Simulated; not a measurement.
# C6, between Cu atomic chains under bias

Is the junction ohmic, and where does the voltage drop?

Method: DFT PBE, plane waves, PAW; relaxation of a junction, electrodes held but for their tips, in the first sound run; inputs show where later runs differ.

## (1) The structure

The cell holds 42 atoms: 36 Cu and 6 C. Its edges and angles: a = 6.000 Å, b = 6.000 Å, c = 102.562 Å, α = 90.0°, β = 90.0°, γ = 90.0°. Electrodes: Cu atomic chain; the apex atoms were set 10.362 Å apart. Regions: lower lead, 18 atoms (18 Cu); bridge, 6 atoms (6 C); upper lead, 18 atoms (18 Cu). Vacuum lies along a, b and c.

## (2) Relaxation of the scattering region

The bridge and the electrodes' tips relax, while 32 atoms stay at the lead's spacing, so that the ends still repeat as a lead. The cutoff is set under the files' recommended one to save time.

Input file input.yaml:

```yaml
crystal:
  lattice:
    - [6.0, 0.0, 0.0]
    - [0.0, 6.0, 0.0]
    - [0.0, 0.0, 102.562]
  atoms:
    - { symbol: Cu, position: [0.5, 0.5, 0.0] }
    - { symbol: Cu, position: [0.5, 0.5, 0.02242546] }
    - { symbol: Cu, position: [0.5, 0.5, 0.044850919] }
    - { symbol: Cu, position: [0.5, 0.5, 0.067276379] }
    - { symbol: Cu, position: [0.5, 0.5, 0.089701839] }
    - { symbol: Cu, position: [0.5, 0.5, 0.112127299] }
    - { symbol: Cu, position: [0.5, 0.5, 0.134552758] }
    - { symbol: Cu, position: [0.5, 0.5, 0.156978218] }
    - { symbol: Cu, position: [0.5, 0.5, 0.179403678] }
    - { symbol: Cu, position: [0.5, 0.5, 0.201829137] }
    - { symbol: Cu, position: [0.5, 0.5, 0.224254597] }
    - { symbol: Cu, position: [0.5, 0.5, 0.246680057] }
    - { symbol: Cu, position: [0.5, 0.5, 0.269105517] }
    - { symbol: Cu, position: [0.5, 0.5, 0.291530976] }
    - { symbol: Cu, position: [0.5, 0.5, 0.313956436] }
    - { symbol: Cu, position: [0.5, 0.5, 0.336381896] }
    - { symbol: Cu, position: [0.5, 0.5, 0.358807356] }
    - { symbol: Cu, position: [0.5, 0.5, 0.381232815] }
    - { symbol: C, position: [0.5, 0.5, 0.40049921] }
    - { symbol: C, position: [0.5, 0.5, 0.41268696] }
    - { symbol: C, position: [0.5, 0.5, 0.425654726] }
    - { symbol: C, position: [0.5, 0.5, 0.437842476] }
    - { symbol: C, position: [0.5, 0.5, 0.450810242] }
    - { symbol: C, position: [0.5, 0.5, 0.462997991] }
    - { symbol: Cu, position: [0.5, 0.5, 0.482264386] }
    - { symbol: Cu, position: [0.5, 0.5, 0.504689846] }
    - { symbol: Cu, position: [0.5, 0.5, 0.527115306] }
    - { symbol: Cu, position: [0.5, 0.5, 0.549540766] }
    - { symbol: Cu, position: [0.5, 0.5, 0.571966225] }
    - { symbol: Cu, position: [0.5, 0.5, 0.594391685] }
    - { symbol: Cu, position: [0.5, 0.5, 0.616817145] }
    - { symbol: Cu, position: [0.5, 0.5, 0.639242604] }
    - { symbol: Cu, position: [0.5, 0.5, 0.661668064] }
    - { symbol: Cu, position: [0.5, 0.5, 0.684093524] }
    - { symbol: Cu, position: [0.5, 0.5, 0.706518984] }
    - { symbol: Cu, position: [0.5, 0.5, 0.728944443] }
    - { symbol: Cu, position: [0.5, 0.5, 0.751369903] }
    - { symbol: Cu, position: [0.5, 0.5, 0.773795363] }
    - { symbol: Cu, position: [0.5, 0.5, 0.796220823] }
    - { symbol: Cu, position: [0.5, 0.5, 0.818646282] }
    - { symbol: Cu, position: [0.5, 0.5, 0.841071742] }
    - { symbol: Cu, position: [0.5, 0.5, 0.863497202] }
kpoints:
  mp_grid: { grid: [1, 1, 1] }
scf:
  occupations: { method: fermi_dirac, width: 0.1 }
hamiltonian:
  xc: pbe
relax:
  constraints:
    - { sites: [0, 1, 2, 3, 4, 5, 6, 7, 8, 9, 10, 11, 12, 13, 14, 15, 26, 27, 28, 29, 30, 31, 32, 33, 34, 35, 36, 37, 38, 39, 40, 41] }
  f_tol: 0.07
  max_steps: 30
basis:
  ecutwfc: "340 eV"
```

On the command line:

```
$ dft run input.yaml --threads 8 --pin off --max-ram 16384MiB --backend cpu --events-out ev --progress --plain --runs-dir out
```

Numbers of over 12 decimals in the logs are rounded to 6 here.

The log of the run:

```text
Warning: basis.ecutwfc = 340 eV is below the records' recommended 420 eV, and the density's cutoff is lower with it unless basis.ecutrho_ratio is high enough to keep the records' density cutoff: compare with a run at a higher cutoff
Engine: dft, aarch64-unknown-linux-gnu
Pseudopotentials: kind: paw
Pseudopotential: Cu, paw, valence charge 19, recommended cutoff 420 eV (normal), Cu.paw
Pseudopotential: C, paw, valence charge 4, recommended cutoff 420 eV (normal), C.paw
Functional definition: PBE
  parameter kappa = 0.804
  parameter beta = 0.066725
  exchange = pbe_x(kappa = kappa, mu = beta*pi^2/3)
  correlation = pbe_c(beta = beta)
Crystal: 42 atoms, lattice volume = 3692.232 Å³
Basis set: ecut = 340 eV, 52369 PW (Γ), exchange–correlation on 80×80×1250 points (8 copies of the dense FFT grid, shifted against one another)
Bands: 425, of which v1, the nominal top of the filled ones, is band 354 counted from 1 (353 counted from 0)
Symmetry: 16 space group operations
Space group: P4/mmm (ITA 123), of the structure as read, at distance tolerance 1.5e-4 Å
k-points: 1
Non-local potential: Cu, projectors of the file, l = 0: 3, l = 1: 2, l = 2: 3, l = 3: 1
Non-local potential: C, projectors of the file, l = 0: 2, l = 1: 2, l = 2: 1
PAW form: soft (Blöchl's): semilocal exchange-correlation on the pseudo side does not see the compensation charge
PAW one-centre angular grid: Cu, 590 points (default); XC on 64 Gauss nodes
PAW one-centre angular grid: C, 110 points (default); XC on 64 Gauss nodes
Initial density: superposition of atomic densities (neutral atoms: chi_scale 0, normalization atom), corrected by the library's trained network
Initial wavefunctions: pseudopotential atomic-orbital guess
Functional: x = pbe(κ = 0.804, μ = 0.219515), c = pbe(β = 0.066725)
SCF iter   1: F=—  HF=-239935.577304 eV  |F-HF|=—  |Δ(HF+E_count)|=         —  Δρ=8.48e-3  dr2=2.93e1  ethr=1.77e-3  ⟨swp⟩=8.0  Hψ=1908  notcnv=0  defer=8
preconditioner: auto → LDOS  [insulator: Δε(μ)=0.350 eV  Ē_g=5.246 eV  σ=0.100 eV  W_gap=0.64  n_scr=490 (ndim 8)  ℏωp=12.5 eV  f_vac=0.690  D(μ)=55.79/eV (n_scr^D=316)  ε∞_Penn≈6.7  β→1.0]
SCF iter   2: F=—  HF=-239936.450586 eV  |F-HF|=—  |Δ(HF+E_count)|=   8.73e-1  Δρ=1.83e-2  dr2=2.03e2  ethr=1.77e-3  ⟨swp⟩=3.0  Hψ=683  notcnv=0  defer=44  recentre
SCF iter   3: F=—  HF=-239935.240192 eV  |F-HF|=—  |Δ(HF+E_count)|=    1.21e0  Δρ=4.73e-3  dr2=1.30e1  ethr=1.77e-3  ⟨swp⟩=2.0  Hψ=543  notcnv=0  defer=32
SCF iter   4: F=—  HF=-239935.046282 eV  |F-HF|=—  |Δ(HF+E_count)|=   1.94e-1  Δρ=1.70e-3  dr2=7.06e-1  ethr=1.77e-3  ⟨swp⟩=2.0  Hψ=495  notcnv=0  defer=48
SCF iter   5: F=—  HF=-239935.044473 eV  |F-HF|=—  |Δ(HF+E_count)|=   1.81e-3  Δρ=2.43e-3  dr2=7.15e-1  ethr=9.97e-5  ⟨swp⟩=2.0  Hψ=554  notcnv=0  defer=48
SCF iter   6: F=—  HF=-239935.039098 eV  |F-HF|=—  |Δ(HF+E_count)|=   5.37e-3  Δρ=1.23e-3  dr2=2.07e-1  ethr=9.97e-5  ⟨swp⟩=1.0  Hψ=377  notcnv=0  defer=48
SCF iter   7: F=—  HF=-239935.027301 eV  |F-HF|=—  |Δ(HF+E_count)|=   1.18e-2  Δρ=5.58e-4  dr2=1.72e-2  ethr=2.92e-5  ⟨swp⟩=1.0  Hψ=377  notcnv=0  defer=48
SCF iter   8: F=—  HF=-239935.037084 eV  |F-HF|=—  |Δ(HF+E_count)|=   9.78e-3  Δρ=4.01e-4  dr2=1.48e-2  ethr=2.44e-6  ⟨swp⟩=2.0  Hψ=571  notcnv=0  defer=48
SCF iter   9: F=—  HF=-239935.040785 eV  |F-HF|=—  |Δ(HF+E_count)|=   3.70e-3  Δρ=2.07e-4  dr2=5.14e-3  ethr=2.10e-6  ⟨swp⟩=2.0  Hψ=523  notcnv=0  defer=48
SCF iter  10: F=—  HF=-239935.041620 eV  |F-HF|=—  |Δ(HF+E_count)|=   8.35e-4  Δρ=1.91e-4  dr2=1.71e-3  ethr=7.26e-7  ⟨swp⟩=2.0  Hψ=521  notcnv=0  defer=48
SCF iter  11: F=—  HF=-239935.041628 eV  |F-HF|=—  |Δ(HF+E_count)|=   8.50e-6  Δρ=9.88e-5  dr2=1.04e-3  ethr=2.42e-7  ⟨swp⟩=2.0  Hψ=585  notcnv=0  defer=48
SCF iter  12: F=—  HF=-239935.041850 eV  |F-HF|=—  |Δ(HF+E_count)|=   2.22e-4  Δρ=7.88e-5  dr2=6.87e-4  ethr=1.47e-7  ⟨swp⟩=1.0  Hψ=377  notcnv=0  defer=48
SCF iter  13: F=—  HF=-239935.042174 eV  |F-HF|=—  |Δ(HF+E_count)|=   3.23e-4  Δρ=3.97e-5  dr2=1.32e-4  ethr=9.70e-8  ⟨swp⟩=2.0  Hψ=523  notcnv=0  defer=48
SCF iter  14: F=-239935.042184 eV  HF=-239935.042196 eV  |F-HF|=1.24e-5  |Δ(HF+E_count)|=   2.24e-5  Δρ=2.19e-5  dr2=4.56e-5  ethr=1.41e-8  ⟨swp⟩=2.0  Hψ=870  notcnv=0
smearing: bands 353 to 354 share 2.861 electrons (they would hold 2.000 with every lower band full and every higher one empty; bands counted from 0; each is filled to between 0.7153 and 0.7153 of a full level; at each k-point the levels lie within 3.2e-11 eV, against a smearing width of 0.1000 eV). The entropy term TS of this state is 1.8520 eV
SCF 1 converged in 14 iterations: F = -239935.042184 eV  dr2 = 4.56e-5
  greatest PAW one-centre occupation: 1.000 electrons in one spin orbital (limit 2), on the Cu atom at site 0 (counted from 0), in its partial waves of l = 0
relax step   1: F+E_penalty+E_count = -239935.04218371 eV  Δ(F+E_penalty+E_count) = +0.000e0 eV  max|allowed force component| = 2.031e0 eV/Å  Δτ_max = 0.0000 Å  (14 SCF iters, dr2 threshold 1.00e-4 eV, accepted)
Initial density: handed on by an earlier stage of this run
Initial wavefunctions: those handed on with the density
iter 1 solved again at ethr=6.19e-4 eV; its pass at ethr=3.10e-3 eV (dr2=4.38e0 eV) is discarded
SCF iter   1: F=—  HF=-239935.290247 eV  |F-HF|=—  |Δ(HF+E_count)|=         —  Δρ=2.90e-3  dr2=4.09e0  ethr=6.19e-4  ⟨swp⟩=3.0  Hψ=1063  notcnv=0  defer=48
preconditioner: auto → LDOS  [insulator: Δε(μ)=0.350 eV  Ē_g=5.357 eV  σ=0.100 eV  W_gap=0.53  n_scr=490 (ndim 8)  ℏωp=12.5 eV  f_vac=0.684  D(μ)=48.28/eV (n_scr^D=250)  ε∞_Penn≈6.5  β→1.0]
SCF iter   2: F=—  HF=-239935.221522 eV  |F-HF|=—  |Δ(HF+E_count)|=   6.87e-2  Δρ=6.45e-4  dr2=7.16e-2  ethr=5.77e-4  ⟨swp⟩=1.0  Hψ=377  notcnv=0  defer=48
SCF iter   3: F=—  HF=-239935.275285 eV  |F-HF|=—  |Δ(HF+E_count)|=   5.38e-2  Δρ=1.97e-3  dr2=2.57e-1  ethr=1.01e-5  ⟨swp⟩=2.0  Hψ=782  notcnv=0  defer=48
SCF iter   4: F=—  HF=-239935.265993 eV  |F-HF|=—  |Δ(HF+E_count)|=   9.29e-3  Δρ=5.53e-4  dr2=1.46e-2  ethr=1.01e-5  ⟨swp⟩=2.0  Hψ=732  notcnv=0  defer=48
SCF iter   5: F=—  HF=-239935.266476 eV  |F-HF|=—  |Δ(HF+E_count)|=   4.82e-4  Δρ=4.18e-4  dr2=7.05e-3  ethr=2.06e-6  ⟨swp⟩=2.0  Hψ=704  notcnv=0  defer=48
SCF iter   6: F=—  HF=-239935.269105 eV  |F-HF|=—  |Δ(HF+E_count)|=   2.63e-3  Δρ=2.93e-4  dr2=2.81e-3  ethr=9.96e-7  ⟨swp⟩=2.0  Hψ=606  notcnv=0  defer=48
SCF iter   7: F=—  HF=-239935.269223 eV  |F-HF|=—  |Δ(HF+E_count)|=   1.17e-4  Δρ=1.84e-4  dr2=3.19e-3  ethr=3.97e-7  ⟨swp⟩=2.0  Hψ=772  notcnv=0  defer=48
[...]
relax step   5: F+E_penalty+E_count = -239935.40345466 eV  Δ(F+E_penalty+E_count) = -1.654e-2 eV  max|allowed force component| = 2.642e-1 eV/Å  Δτ_max = 0.0127 Å  (16 SCF iters, accepted)
[...]
relax step   6: F+E_penalty+E_count = -239935.40868983 eV  Δ(F+E_penalty+E_count) = -5.235e-3 eV  max|allowed force component| = 7.899e-3 eV/Å  Δτ_max = 0.0182 Å  (9 SCF iters, dr2 threshold 1.19e-5 eV, accepted)
iter 1 solved again at ethr=4.74e-10 eV; its pass at ethr=3.10e-3 eV (dr2=3.36e-6 eV) is discarded
SCF iter   1: F=—  HF=-239935.408418 eV  |F-HF|=—  |Δ(HF+E_count)|=         —  Δρ=6.69e-6  dr2=3.32e-6  ethr=4.74e-10  ⟨swp⟩=1.0  Hψ=986  notcnv=0  defer=48
preconditioner: auto → LDOS  [insulator: Δε(μ)=0.350 eV  Ē_g=5.366 eV  σ=0.100 eV  W_gap=0.51  n_scr=490 (ndim 8)  ℏωp=12.5 eV  f_vac=0.684  D(μ)=49.34/eV (n_scr^D=258)  ε∞_Penn≈6.4  β→1.0]
SCF iter   2: F=—  HF=-239935.408693 eV  |F-HF|=—  |Δ(HF+E_count)|=   2.74e-4  Δρ=1.32e-5  dr2=8.70e-6  ethr=4.69e-10  ⟨swp⟩=2.0  Hψ=708  notcnv=0  defer=48
SCF iter   3: F=—  HF=-239935.408693 eV  |F-HF|=—  |Δ(HF+E_count)|=   1.28e-7  Δρ=3.66e-6  dr2=4.41e-7  ethr=4.69e-10  ⟨swp⟩=2.0  Hψ=662  notcnv=0  defer=48
SCF iter   4: F=-239935.408693 eV  HF=-239935.408693 eV  |F-HF|=1.11e-9  |Δ(HF+E_count)|=   1.91e-7  Δρ=1.31e-6  dr2=9.27e-8  ethr=1.41e-11  ⟨swp⟩=3.0  Hψ=1216  notcnv=0
smearing: bands 353 to 354 share 2.903 electrons (they would hold 2.000 with every lower band full and every higher one empty; bands counted from 0; each is filled to between 0.7258 and 0.7258 of a full level; at each k-point the levels lie within 7.1e-14 eV, against a smearing width of 0.1000 eV). The entropy term TS of this state is 1.8441 eV
SCF 7 converged in 4 iterations: F = -239935.408693 eV  dr2 = 9.27e-8
relax step   7: F+E_penalty+E_count = -239935.40869306 eV  Δ(F+E_penalty+E_count) = -3.228e-6 eV  max|allowed force component| = 8.589e-3 eV/Å  Δτ_max = 0.0000 Å  (4 SCF iters, accepted)
SCF converged after 4 iterations
Free energy (F): -239935.408693 eV
Harris-Foulkes:  -239935.408693 eV  (|F-HF|=1.11e-9)
Internal energy: -239933.564578 eV  (E = F + TS)
E sigma→0 (E₀):  -239934.486635 eV
Entropy (-TS):   -1.844116 eV (-43.908 meV/atom)
Fermi energy:    -2.645689 eV
--- Per-component energies (eV) ---
  E_band       = -25150.381039
  E_kinetic    = 11295.889713
  E_local      = -504464.529261  (includes V_loc(G=0)·N_el)
  E_nonlocal   = 14688.185423
  E_hartree    = 237388.766565
  E_xc         = -3362.897012
  E_vxc        = -4308.945675  (∫ρ·V_xc dr)
  E_paw        = -60899.535010  (= ΣΔE_a)
  E_vpaw       = -17138.521177  (= ΣTr[D̂ρ^β])
  E_aug_tail   = 0.022469  (compensation charges beyond the density's cutoff)
  E_ewald      = 65420.532535
  E_smearing   = -1.844116  (= −TS)
  E_closure    = 0.000000  (closes the sum)
  Σ components = -239935.408693   (vs F -239935.408693, Δ=0.00e0)
--- Forces (eV/Å), atoms counted from 1 ---
  atom   1  Cu    -0.00000000     0.00000000     0.23160648
  atom   2  Cu    -0.00000000     0.00000000    -0.38101434
  atom   3  Cu    -0.00000000     0.00000000     0.11832409
  atom   4  Cu    -0.00000000     0.00000000    -0.04819599
  atom   5  Cu     0.00000000     0.00000000     0.00943302
  atom   6  Cu     0.00000000     0.00000000     0.01003036
  atom   7  Cu     0.00000000     0.00000000    -0.01738717
  atom   8  Cu     0.00000000    -0.00000000     0.01724324
  atom   9  Cu     0.00000000     0.00000000    -0.01156876
  atom  10  Cu     0.00000000     0.00000000     0.00167964
  atom  11  Cu    -0.00000000     0.00000000     0.01107424
  atom  12  Cu    -0.00000000    -0.00000000    -0.02631120
  atom  13  Cu     0.00000000    -0.00000000     0.04503418
  atom  14  Cu     0.00000000     0.00000000    -0.06158610
  atom  15  Cu    -0.00000000     0.00000000     0.08429053
  atom  16  Cu     0.00000000     0.00000000     0.20805628
  atom  17  Cu     0.00000000    -0.00000000    -0.00406127
  atom  18  Cu     0.00000000    -0.00000000    -0.00104941
  atom  19  C     -0.00000000     0.00000000     0.00646327
  atom  20  C     -0.00000000     0.00000000    -0.00858877
  atom  21  C      0.00000000     0.00000000     0.00123932
  atom  22  C      0.00000000     0.00000000    -0.00123932
  atom  23  C     -0.00000000     0.00000000     0.00858877
  atom  24  C      0.00000000     0.00000000    -0.00646327
  atom  25  Cu     0.00000000     0.00000000     0.00104941
  atom  26  Cu     0.00000000    -0.00000000     0.00406127
  atom  27  Cu     0.00000000     0.00000000    -0.20805628
  atom  28  Cu     0.00000000     0.00000000    -0.08429053
  atom  29  Cu     0.00000000    -0.00000000     0.06158610
  atom  30  Cu     0.00000000    -0.00000000    -0.04503418
  atom  31  Cu    -0.00000000    -0.00000000     0.02631120
  atom  32  Cu    -0.00000000    -0.00000000    -0.01107424
  atom  33  Cu     0.00000000     0.00000000    -0.00167964
  atom  34  Cu     0.00000000     0.00000000     0.01156876
  atom  35  Cu     0.00000000     0.00000000    -0.01724324
  atom  36  Cu     0.00000000     0.00000000     0.01738717
  atom  37  Cu     0.00000000     0.00000000    -0.01003036
  atom  38  Cu    -0.00000000    -0.00000000    -0.00943302
  atom  39  Cu    -0.00000000    -0.00000000     0.04819599
  atom  40  Cu    -0.00000000     0.00000000    -0.11832409
  atom  41  Cu    -0.00000000    -0.00000000     0.38101434
  atom  42  Cu    -0.00000000     0.00000000    -0.23160648
  max |Σ_I F_I| component: 5.55e-17 eV/Å
--- Relaxed structure (7 steps of the walk, 6 accepted, 0 SCFs on fresh bases) ---
  F+E_penalty+E_count = -239935.40869306 eV   max|allowed force component| = 8.589e-3 eV/Å
  atoms:
    - { symbol: Cu, position: [0.5, 0.5, -1.6666667525255807e-10] }
    - { symbol: Cu, position: [0.5, 0.5, 0.022425] }
    - { symbol: Cu, position: [0.5, 0.5, 0.044851] }
    - { symbol: Cu, position: [0.5, 0.5, 0.067276] }
    - { symbol: Cu, position: [0.5, 0.5, 0.089702] }
    - { symbol: Cu, position: [0.5, 0.5, 0.112127] }
    - { symbol: Cu, position: [0.5, 0.5, 0.134553] }
    - { symbol: Cu, position: [0.5, 0.5, 0.156978] }
    - { symbol: Cu, position: [0.5, 0.5, 0.179404] }
    - { symbol: Cu, position: [0.5, 0.5, 0.201829] }
    - { symbol: Cu, position: [0.5, 0.5, 0.224255] }
    - { symbol: Cu, position: [0.5, 0.5, 0.246680] }
    - { symbol: Cu, position: [0.5, 0.5, 0.269106] }
    - { symbol: Cu, position: [0.5, 0.5, 0.291531] }
    - { symbol: Cu, position: [0.5, 0.5, 0.313956] }
    - { symbol: Cu, position: [0.5, 0.5, 0.336382] }
    - { symbol: Cu, position: [0.5, 0.5, 0.359507] }
    - { symbol: Cu, position: [0.5, 0.5, 0.382788] }
    - { symbol: C, position: [0.5, 0.5, 0.400436] }
    - { symbol: C, position: [0.5, 0.5, 0.412700] }
    - { symbol: C, position: [0.5, 0.5, 0.425631] }
    - { symbol: C, position: [0.5, 0.5, 0.437866] }
    - { symbol: C, position: [0.5, 0.5, 0.450797] }
    - { symbol: C, position: [0.5, 0.5, 0.463061] }
    - { symbol: Cu, position: [0.5, 0.5, 0.480709] }
    - { symbol: Cu, position: [0.5, 0.5, 0.503991] }
    - { symbol: Cu, position: [0.5, 0.5, 0.527115] }
    - { symbol: Cu, position: [0.5, 0.5, 0.549541] }
    - { symbol: Cu, position: [0.5, 0.5, 0.571966] }
    - { symbol: Cu, position: [0.5, 0.5, 0.594392] }
    - { symbol: Cu, position: [0.5, 0.5, 0.616817] }
    - { symbol: Cu, position: [0.5, 0.5, 0.639243] }
    - { symbol: Cu, position: [0.5, 0.5, 0.661668] }
    - { symbol: Cu, position: [0.5, 0.5, 0.684094] }
    - { symbol: Cu, position: [0.5, 0.5, 0.706519] }
    - { symbol: Cu, position: [0.5, 0.5, 0.728944] }
    - { symbol: Cu, position: [0.5, 0.5, 0.751370] }
    - { symbol: Cu, position: [0.5, 0.5, 0.773795] }
    - { symbol: Cu, position: [0.5, 0.5, 0.796221] }
    - { symbol: Cu, position: [0.5, 0.5, 0.818646] }
    - { symbol: Cu, position: [0.5, 0.5, 0.841072] }
    - { symbol: Cu, position: [0.5, 0.5, 0.863497] }
```

Wall time 3.5 min (8 threads of Arm Neoverse N1, shared host); peak memory 3.3 GiB; 27 min of CPU time.

The steps of the relaxation:

```
step  energy less that of the first step (eV)  largest force component (eV/Å)
   1                                   0.0000                          2.0315
   2                                  -0.2272                          1.3379
   3                                  -0.3447                          0.6386
   4                                  -0.3402                          1.0410
   5                                  -0.3613                          0.2642
   6                                  -0.3665                          0.0079
   7                                  -0.3665                          0.0086
```

Relaxation step 4 was tried and not accepted.

The run keeps the 16 symmetry operations that it works with, so distortions that break them were not tested.

The atoms that moved most (Å):

```
atom     dx     dy      dz  length
Cu18  0.000  0.000   0.160   0.160
Cu25  0.000  0.000  -0.160   0.160
Cu26  0.000  0.000  -0.072   0.072
Cu17  0.000  0.000   0.072   0.072
 C24  0.000  0.000   0.006   0.006
 C19  0.000  0.000  -0.006   0.006
```

This step gave:

- energy at zero smearing: -239934.4866 eV

The largest force component on a free atom ends at 0.009 eV/Å, under the limit of 0.07. The apex atoms end 10.04 Å apart, and their nearest bridge atoms lie at 1.81 Å (Cu–C) and 1.81 Å (Cu–C).

[end of part 1 of 3]

[Logs are printed without paths, hosts, clocks, repeated set-up lines and the standing remarks that a program may print on its own settings, such as how far it seeks lower states.]

[Hosts, paths, dates, database ids (printed as entryN), source tags and the programs' standing remarks are cut or masked in the printed files.]
